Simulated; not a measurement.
The lowest singlet and triplet of C8H8 (SMILES C=c1ccc(=C)cc1); geometries from B3LYP-D3(BJ)/def2-TZVP, each state relaxed from the structure named, with no frequency check.
Singlet at the triplet's geometry (charge 0, multiplicity 1):
```xyz
16

C     -2.816    -0.110     0.463
C     -1.403    -0.055     0.231
C     -0.529    -0.988     0.819
C      0.836    -0.935     0.594
C      1.403     0.055    -0.231
C      2.816     0.110    -0.463
C      0.529     0.988    -0.819
C     -0.836     0.935    -0.594
H     -3.244    -0.872     1.097
H     -3.481     0.610     0.008
H     -0.937    -1.761     1.458
H      1.485    -1.667     1.060
H      3.244     0.872    -1.097
H      3.481    -0.610    -0.008
H      0.937     1.761    -1.458
H     -1.485     1.667    -1.060
```

A positive gap puts the triplet lower; no zero-point energy. R- takes a restricted singlet. U- takes an unrestricted singlet (broken symmetry where lower, unprojected). The triplet is unrestricted in single-reference levels.

Codes used: the program with Gaussian orbitals. Each number belongs to the level named beside it.

Q: One of these levels gives -30.49 kcal/mol for the gap E(singlet) − E(triplet), vertical, at the triplet's geometry. Name it.
A. U-SVWN5/def2-TZVPP
B. R-wB97X-V/def2-TZVPP
C. U-B3LYP/def2-TZVPP (spin-contaminated)
D. U-r2SCAN/def2-TZVPP (spin-contaminated)

A: A, U-SVWN5/def2-TZVPP. The others give -19.79 (U-r2SCAN/def2-TZVPP (spin-contaminated)), -22.13 (U-B3LYP/def2-TZVPP (spin-contaminated)), -17.10 (R-wB97X-V/def2-TZVPP)

Doubts at one or more of the structures used: a restricted determinant that unrestricted orbitals would lower (R-wB97X-V/def2-TZVPP).
